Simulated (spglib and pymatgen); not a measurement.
```
CELL_PARAMETERS angstrom
      5.38886    -3.12115     0.00000
      5.38886     3.12115     0.00000
     -3.61892     0.00000     5.13709
ATOMIC_POSITIONS crystal
  Ba 0.75170 0.75170 0.76024
  Ba 0.24830 0.24830 0.23976
  Nd 0.00000 0.00000 0.50000
  Bi 0.50000 0.50000 0.00000
  O  0.26179 0.26179 0.68945
  O  0.73821 0.73821 0.31055
  O  0.78144 0.29928 0.80249
  O  0.21856 0.70072 0.19751
  O  0.70072 0.21856 0.19751
  O  0.29928 0.78144 0.80249
```

### Question
Convert this structure to an XYZ file.

### Answer

```xyz
10
Lattice="5.3889 -3.1212 0.0000 5.3889 3.1212 0.0000 -3.6189 0.0000 5.1371" Properties=species:S:1:pos:R:3 pbc="T T T"
Ba     5.3504     0.0000     3.9054
Ba     1.8084     0.0000     1.2317
Nd    -1.8095     0.0000     2.5685
Bi     5.3889     0.0000     0.0000
O      0.3264     0.0000     3.5418
O      6.8324     0.0000     1.5953
O      2.9197    -1.5049     4.1225
O      4.2391     1.5049     1.0146
O      4.2391    -1.5049     1.0146
O      2.9197     1.5049     4.1225
```

Structure: Materials Project mp-546321, relaxed with DFT. By spglib and pymatgen, symprec 0.01 Å.
